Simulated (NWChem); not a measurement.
```
            SMILES   formula  geometry optimised at
-  ---------------  --------  ---------------------
A  [Si@@H](F)(CO)O  CH5FO2Si          PBE0/def2-SVP
B   C#C[SiH2]N=C=O  C3H3NOSi          PBE0/def2-SVP
C  N#CC1=C[SiH2]O1  C3H3NOSi          PBE0/def2-SVP
D     C[Si](O)(O)F  CH5FO2Si          PBE0/def2-SVP
```

Rank by dipole moment, lowest first, as NWChem gives it at PBE0/def2-TZVP. Flexible species stand in one conformer each, which need not be the lowest.

D (1.22 D), A (1.94 D), B (2.34 D), C (4.56 D)
